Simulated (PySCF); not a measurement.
C2HO3, multiplicity 2. Atoms are numbered in the order given.

```xyz
6

O      0.1043     2.0887     0.0000
C      0.1218     0.9109     0.0000
C     -0.0952    -0.4826     0.0000
O     -1.2588    -0.9100     0.0000
O      1.0423    -1.2296     0.0000
H      0.7375    -2.1622     0.0000
```
Charge 0, spin multiplicity 2.

Coordinates come from a PBE-D3(BJ)/def2-SVP optimisation. A frequency run showed that this geometry is not a minimum. The isomer is the one that the SMILES or the coordinates give; other isomers of the formula were not compared. Other conformers were not sampled.

Computed with PBE-D3(BJ)/def2-SVP (PySCF).

Harmonic, unscaled wavenumbers; measured fundamentals usually lie a few per cent lower.

```tsv
mode	ν (cm⁻¹)	IR (km/mol)	moving atoms (share of kinetic energy)
1	296i	0.3	C 80 %, O 20 %
2	194	5.0	O 83 %, C 15 %
3	364	78.3	H 87 %, C 9 %
4	478	24.4	O 76 %, C 13 %, H 11 %
5	518	43.4	C 68 %, O 26 %
6	608	6.6	C 75 %, O 25 %
7	815	7.3	O 68 %, C 19 %, H 12 %
8	1103	318.0	H 46 %, O 40 %, C 14 %
9	1349	111.9	C 59 %, H 26 %, O 15 %
10	1634	198.2	C 61 %, O 37 %
11	2122	157.4	C 70 %, O 30 %
12	3649	119.6	H 94 %
```
